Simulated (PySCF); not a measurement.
Gas-phase reaction: 2 Si + O₂ ⇌ Si₂O₂

Method: PySCF energies plus ideal-gas RRHO corrections (1 bar). † marks an energy on the PBE0/def2-TZVP geometry and frequencies. MP2 freezes the core. Open shells (unrestricted): Si (multiplicity 3), O₂ (multiplicity 3); the rest are closed-shell singlets. Spin-orbit splitting is ignored; it lowers the true energy and changes the entropy of Si. Si₂O₂: computed as isolated molecules; such fragments, hydroxides, amides, oligomers or adducts are transient or little studied in the gas. MP2 isn't extrapolated to the basis-set limit.

PBE/def2-TZVP† gives ΔH°(298 K) = -1247 kJ.

Task: What do ωB97X-V/def2-TZVP†, LDA/def2-TZVP†, MP2/def2-SVP† give?

Result: ωB97X-V/def2-TZVP†: -1298 kJ; LDA/def2-TZVP†: -1405 kJ; MP2/def2-SVP†: -1185 kJ. For scale, ΔH°(298 K) is -1247 kJ at this level, -1333 kJ at ωB97M-V/def2-TZVP†, and runs from -1597 to -974 kJ over the 20 levels computed.
